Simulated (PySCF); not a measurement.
SMILES OC([SiH2]C[SeH])=O, singlet, GFN2-xTB optimised geometry.

```
12

O      2.92    -0.38     0.00
C      1.72    -0.38     0.00
O      1.01    -1.52    -0.03
Si     0.57     1.16     0.00
C     -0.90     0.73     1.15
Se    -1.60    -1.07     0.74
H      1.57    -2.31    -0.04
H      1.31     2.31     0.51
H      0.09     1.33    -1.37
H     -1.72     1.43     0.99
H     -0.62     0.75     2.20
H     -2.92    -0.79     1.29
```

Density from B3LYP/def2-TZVP in PySCF at that geometry.

Minimum of the electron density along straight lines between bonded atoms, close to the bond critical point (lines longer than 1.1 times the sum of covalent radii, or with two minima, are not listed):

```tsv
bond	length / Å	ρ at the minimum / e bohr⁻³	∇²ρ there / e bohr⁻⁵	position (fraction from the first atom)
O1–C2	1.203	0.433	-0.20	0.66
C2–O3	1.339	0.308	-0.60	0.34
C2–Si4	1.924	0.114	0.16	0.62
Si4–C5	1.907	0.116	0.15	0.39
C5–Se6	1.978	0.139	-0.13	0.48
O3–H7	0.973	0.347	-2.35	0.81
Si4–H8	1.461	0.128	0.17	0.49
Si4–H9	1.464	0.127	0.17	0.49
C5–H10	1.088	0.279	-0.95	0.64
C5–H11	1.090	0.279	-0.95	0.64
Se6–H12	1.458	0.180	-0.31	0.62
```
